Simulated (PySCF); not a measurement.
Calculation: PBE0-D4/def2-TZVP (PySCF 2.14.0). Isolated molecules, 0 K electronic values unless said otherwise. One relaxed conformer stands for a flexible species; it need not be the lowest. Excitations are Tamm–Dancoff values on a coarser integration grid. The basis has no diffuse functions, so Rydberg states are missing or too high.

Reference species (SMILES): `O[SiH2][GeH3]` (H–O–Si–Ge torsion 60°) (neutral, multiplicity 1).

```
Quantity              Result
-------------------  -------
T1 excitation (TDA)  5.45 eV
S1–T1 gap (TDA)      0.67 eV
S1 excitation (TDA)  6.12 eV
```

After one change: the T1 excitation (TDA) rises by 1.79 eV; the S1–T1 gap (TDA) falls by 0.29 eV; the S1 excitation (TDA) goes up by 1.50 eV.

**Question.** What was changed between the two runs? The new species is one of these.
A. `O[SiH2]CF` (H–O–Si–C torsion 60°, O–Si–C–F torsion -60°)
B. `O[SiH2]Cl` (H–O–Si–Cl torsion 61°)
C. `C=C[SiH2]O` (C–C–Si–O torsion -6°, C–Si–O–H torsion -73°)
D. `OC[SiH2]O`

**Answer.** B, `O[SiH2]Cl` (H–O–Si–Cl torsion 61°)
